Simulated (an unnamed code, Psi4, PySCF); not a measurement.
C₂H₂, singlet, geometry from GFN2-xTB. Base run: PySCF with BHANDHLYP/STO-3G.

Geometry (Å):
```xyz
4

C     -0.4236     0.0421     0.1865
C      0.7459    -0.0742    -0.3285
H     -0.6583     0.7353     0.9823
H     -1.2755    -0.5430    -0.1307
```
Charge 0, spin multiplicity 1.
All else is at PySCF's defaults.

The same geometry, method and basis name were run in the unnamed code and Psi4 and PySCF, at each program's defaults and at the settings that a row names. The base is PySCF at its defaults. Differences at the defaults can come from grids, fitting, cores and function types together.

```tsv
code and settings	ΔE vs base (mEh)	basis functions	E (Eh)	SCF cycles	dipole (D)
PySCF, defaults (exact integrals, its default grid, spherical functions)	0.000	12	-76.22893	8	1.72
Psi4, defaults (density fitting with its default set, its default grid, spherical functions)	-0.440	12	-76.22937	7	1.72
unnamed code, defaults (factorised integrals, its default grid, spherical functions)	-0.001	12	-76.22894	-	-
PySCF, density fitting with def2-universal-jkfit	-0.439	12	-76.22937	8	1.72
PySCF, fine grid	0.000	12	-76.22893	8	1.72
Psi4, exact integrals, spherical functions, fine grid	0.000	12	-76.22893	8	1.72
unnamed code, high accuracy	0.000	12	-76.22893	-	-
```
